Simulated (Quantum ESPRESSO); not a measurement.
Quantum ESPRESSO run on Ba2Sb2O7 (P1, 22 atoms in the cell): self-consistent single point

Method of the run: LDA (PZ), GBRV 1.5 ultrasoft (LDA) pseudopotentials (plane waves; Quantum ESPRESSO 7.5).

Input:

```fortran
&CONTROL
   calculation = 'scf',
   prefix = 'pwscf',
   outdir = './work',
   pseudo_dir = './',
   tprnfor = .true.,
   tstress = .true.,
/
&SYSTEM
   ibrav = 0,
   nat = 22,
   ntyp = 3,
   ecutwfc = 40,
   ecutrho = 200,
   occupations = 'fixed',
   nbnd = 100,
/
&ELECTRONS
   conv_thr = 1e-10,
   mixing_beta = 0.4,
/
ATOMIC_SPECIES
Ba   137.3270  ba_lda_v1.uspp.F.UPF
Sb   121.7600  sb_lda_v1.4.uspp.F.UPF
O     15.9990  o_lda_v1.2.uspp.F.UPF
ATOMIC_POSITIONS {crystal}
Ba   -0.00003600   -0.00304500   -0.00329300
Ba    0.50145200    0.00140500    0.50153100
Ba    0.50337400   -0.00302500   -0.00440900
Ba    0.50060700    0.50127500    0.49747900
Sb   -0.00360100    0.49340900   -0.00551800
Sb    0.00340100    0.00171500    0.50452200
Sb    0.49818600    0.49909200   -0.00065300
Sb    0.00310300    0.50349400    0.50465300
O     0.95243000    0.37025600    0.18035300
O     0.04365800    0.62788700    0.81860500
O     0.69079300    0.77216500    0.32035600
O     0.30217600    0.23235700    0.68579100
O     0.03952400    0.21755700    0.41638600
O     0.95615000    0.77399300    0.57672400
O     0.30068800    0.62347100    0.08376400
O     0.69819400    0.37914800    0.91775000
O     0.09829400    0.84497200    0.25441600
O     0.90445800    0.15590300    0.74719500
O     0.29592800    0.70859400    0.58503000
O     0.70549500    0.29482700    0.41400600
O     0.62110300    0.70743200    0.91394400
O     0.38462300    0.29711900    0.09136500
K_POINTS {automatic}
3 3 3  0 0 0
CELL_PARAMETERS {angstrom}
  -3.89597500     5.37759500     4.04249500
   3.89597500    -5.37759500     4.04249500
   3.89597500     5.37759500    -4.04249500
```

Log, with long lists cut:

```
     G-vector sticks info
     --------------------
     sticks:   dense  smooth     PW     G-vecs:    dense   smooth      PW
     Sum        3055    2441    675               109183    78207   11403

     bravais-lattice index     =            0
     lattice parameter (alat)  =      14.6912  a.u.
     unit-cell volume          =    2286.1796 (a.u.)^3
     number of atoms/cell      =           22
     number of atomic types    =            3
     number of electrons       =       184.00
     number of Kohn-Sham states=          100
     kinetic-energy cutoff     =      40.0000  Ry
     charge density cutoff     =     200.0000  Ry
     scf convergence threshold =      1.0E-10
     mixing beta               =       0.4000
     number of iterations used =            8  plain     mixing
     Exchange-correlation= SLA  PZ   NOGX NOGC
                           (   1   1   0   0   0   0   0)

     crystal axes: (cart. coord. in units of alat)
               a(1) = (  -0.501139   0.691719   0.519985 )
               a(2) = (   0.501139  -0.691719   0.519985 )
               a(3) = (   0.501139   0.691719  -0.519985 )

     reciprocal axes: (cart. coord. in units 2 pi/alat)
               b(1) = (  0.000000  0.722837  0.961565 )
               b(2) = (  0.997728  0.000000  0.961565 )
               b(3) = (  0.997728  0.722837  0.000000 )

     ./ba_lda_v1.uspp.F.UPF
     Pseudo is Ultrasoft + core correction, Zval = 10.0
     Using radial grid of  907 points,  7 beta functions with:
     Q(r) pseudized with  6 coefficients,  rinner =    1.700   1.700   1.700
                                                       1.700   1.700   1.700
                                                       1.700

     ./sb_lda_v1.4.uspp.F.UPF
     Pseudo is Ultrasoft + core correction, Zval = 15.0
     Using radial grid of  891 points,  6 beta functions with:
     Q(r) pseudized with  8 coefficients,  rinner =    1.350   1.350   1.350
   [... lines left out ...]
        k(    3) = (   0.3325760   0.0000000   0.3205218), wk =   0.1481481
        k(    4) = (   0.6651520   0.2409456   0.3205218), wk =   0.1481481
        k(    5) = (  -0.0000000  -0.2409456   0.3205218), wk =   0.1481481
        k(    6) = (  -0.0000000  -0.0000000   0.6410436), wk =   0.1481481
        k(    7) = (  -0.0000000   0.4818912  -0.0000000), wk =   0.1481481
        k(    8) = (  -0.6651520  -0.0000000  -0.0000000), wk =   0.1481481
        k(    9) = (  -0.3325760   0.2409456   0.0000000), wk =   0.1481481
        k(   10) = (  -0.3325760   0.0000000   0.3205218), wk =   0.1481481
        k(   11) = (  -0.6651520  -0.2409456   0.3205218), wk =   0.1481481
        k(   12) = (  -0.6651520   0.2409456  -0.3205218), wk =   0.1481481
        k(   13) = (   0.6651520  -0.2409456  -0.3205218), wk =   0.1481481
        k(   14) = (   0.0000000   0.2409456   0.3205218), wk =   0.1481481

     Dense  grid:   109183 G-vectors     FFT dimensions: (  72,  72,  72)

     Smooth grid:    78207 G-vectors     FFT dimensions: (  60,  60,  60)

     Initial potential from superposition of free atoms

     starting charge     179.9491, renormalised to     184.0000

     negative rho (up, down):  4.017E-01 0.000E+00
     Self-consistent Calculation

     iteration #  1     ecut=    40.00 Ry     beta= 0.40
     Davidson diagonalization with overlap
     ethr =  1.00E-02,  avg # of iterations =  2.0

     negative rho (up, down):  3.848E-01 0.000E+00

     total energy              =   -1471.64553277 Ry
     estimated scf accuracy    <       5.20862524 Ry

     iteration #  2     ecut=    40.00 Ry     beta= 0.40
     Davidson diagonalization with overlap
     ethr =  2.83E-03,  avg # of iterations =  2.0

     negative rho (up, down):  3.759E-01 0.000E+00

     total energy              =   -1472.93167255 Ry
     estimated scf accuracy    <       0.45248399 Ry

     iteration #  3     ecut=    40.00 Ry     beta= 0.40
     Davidson diagonalization with overlap
     ethr =  2.46E-04,  avg # of iterations =  2.2

     negative rho (up, down):  3.657E-01 0.000E+00

     total energy              =   -1472.94033519 Ry
     estimated scf accuracy    <       0.08098167 Ry

   [... 10 blocks of this kind left out ...]

     iteration # 14     ecut=    40.00 Ry     beta= 0.40
     Davidson diagonalization with overlap
     ethr =  1.33E-12,  avg # of iterations =  1.9

     negative rho (up, down):  3.603E-01 0.000E+00

     total energy              =   -1472.95055541 Ry
     estimated scf accuracy    <          9.0E-10 Ry

     iteration # 15     ecut=    40.00 Ry     beta= 0.40
     Davidson diagonalization with overlap
     ethr =  4.91E-13,  avg # of iterations =  2.0

     negative rho (up, down):  3.603E-01 0.000E+00
     End of self-consistent calculation

          k = 0.0000 0.0000 0.0000 (  9809 PWs)   bands (ev):

   -20.5809 -20.5600 -20.5399 -20.5160 -20.4280 -20.4256 -20.4114 -20.3906
   -20.3892 -20.3783 -20.3690 -20.3678 -20.3466 -20.3316 -20.2840 -20.2627
   -20.1923 -20.1689 -20.1650 -20.1479 -17.0108 -16.8646 -16.4679 -16.4001
   -10.1355  -9.2376  -8.8917  -8.7851  -8.6802  -8.6350  -8.5995  -8.5283
    -8.4818  -8.3770  -8.2859  -7.3611  -7.3061  -7.2108  -2.7413  -2.3711
    -2.2309  -2.2194  -2.1077  -1.8870  -1.6421  -1.6237  -1.5722  -1.5396
    -1.4843  -1.4571  -0.8773  -0.3728   0.4995   1.9955   2.6178   2.7308
     3.1092   3.1683   3.3609   4.4376   4.6506   4.8580   5.0819   5.1255
     5.2578   5.6560   5.7329   5.9104   6.0812   6.1536   6.1863   6.2378
     6.2570   6.5615   6.6591   6.7349   6.8526   6.8918   6.9302   6.9832
     6.9997   7.0610   7.1108   7.1558   7.2971   7.3220   7.4036   7.5263
     7.5498   7.5861   7.6823   7.8168   9.0437  11.8933  11.9604  12.7408
    13.4178  13.6937  13.7332  13.8411

          k = 0.3326 0.2409 0.0000 (  9757 PWs)   bands (ev):

   -20.5746 -20.5532 -20.5376 -20.5231 -20.4277 -20.4261 -20.4111 -20.3908
   -20.3894 -20.3775 -20.3721 -20.3690 -20.3507 -20.3315 -20.2843 -20.2629
   -20.1923 -20.1689 -20.1650 -20.1479 -16.9829 -16.8881 -16.4724 -16.4039
   -10.0153  -9.5321  -9.1988  -9.0419  -8.5985  -8.5702  -8.4869  -8.4256
    -8.2830  -7.9572  -7.9169  -7.5948  -7.4459  -7.3649  -2.5938  -2.3196
    -2.2977  -2.1643  -2.1499  -1.9752  -1.7934  -1.6892  -1.6359  -1.5935
    -1.5379  -1.5143  -0.8326  -0.5767   0.6926   1.6543   2.4909   2.7335
     3.6221   3.8453   3.9445   4.2673   4.3168   4.6345   5.0380   5.1995
     5.3741   5.4521   5.6773   5.9421   6.0099   6.0502   6.2409   6.2867
     6.4677   6.5900   6.6312   6.6590   6.7438   6.8597   6.9179   6.9619
     6.9911   7.0575   7.0875   7.1967   7.2206   7.2509   7.4191   7.4570
     7.5455   7.5745   7.7339   7.7835  10.0271  11.5207  11.9603  12.0332
    13.0833  13.4615  13.7485  14.0978

   [... 12 blocks of this kind left out ...]

   [... lines left out ...]
     highest occupied, lowest unoccupied level (ev):     8.0615    9.0437
!    total energy              =   -1472.95055541 Ry
   [... lines left out ...]
     atom   11 type  3   force =    -0.00272982    0.00624966    0.00541574
     atom   12 type  3   force =    -0.00209781    0.01437648    0.01058758
     atom   13 type  3   force =     0.01327488   -0.00353253    0.01246782
     atom   14 type  3   force =     0.00411041    0.00970978   -0.00898828
     atom   15 type  3   force =    -0.01627421    0.00308004    0.01171997
     atom   16 type  3   force =     0.00386543   -0.00727160   -0.01597278
     atom   17 type  3   force =    -0.00178495   -0.00472067   -0.00388187
     atom   18 type  3   force =     0.00063439    0.00360603   -0.00600362
     atom   19 type  3   force =     0.00208825    0.00928162   -0.00474173
     atom   20 type  3   force =     0.00054490    0.00037699    0.00762824
     atom   21 type  3   force =    -0.00028709   -0.00723386   -0.00185765
     atom   22 type  3   force =    -0.01137427    0.00242694   -0.00972098

     Total force =     0.095313     Total SCF correction =     0.000010

     negative rho (up, down):  3.603E-01 0.000E+00
          total   stress  (Ry/bohr**3)                   (kbar)     P=      -69.32
  -0.00049435  -0.00000825   0.00000359          -72.72       -1.21        0.53
  -0.00000825  -0.00047558  -0.00000460           -1.21      -69.96       -0.68
   0.00000359  -0.00000460  -0.00044371            0.53       -0.68      -65.27

   JOB DONE.
```

The run converged in 15 iterations.

The starting cell comes from a database of computed structures (which also holds hypothetical and non-ambient phases and stackings), without a prior relaxation at this level. Its atoms were displaced at random from the sites of space group no. 74. Spin-orbit coupling is off. With a pressure of about -7 GPa the cell is away from its equilibrium volume at this level. Forces in this geometry exceed 1 eV/Å.

Cost on one core of a shared machine: roughly 10 min.
